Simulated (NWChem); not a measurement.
A series in which one site is exchanged, each optimised at PBE0/def2-SVP with NWChem, gas phase unless a solvent is named. All stand in one matching conformer (torsions within 35°), which need not be the lowest. Some are not confirmed as minima by frequencies. def2 effective core potentials on Te; no spin-orbit coupling.

A: C[S][Mg][Cl] (CH$_{3}$ClMgS; site = Mg)
B: C[S][Be][Cl] (CH$_{3}$BeClS; site = Be)
C: [S](C)[Zn][Cl] (CH3ClSZn; site = Zn)
D: CS[Te]Cl (CH₃ClSTe; site = Te)

Problem. Rank them by vertical ionisation energy, ΔSCF, B3LYP/def2-SVP (eV), lowest first.

Solution. D (8.44), A (8.99), C (9.07), B (9.45)
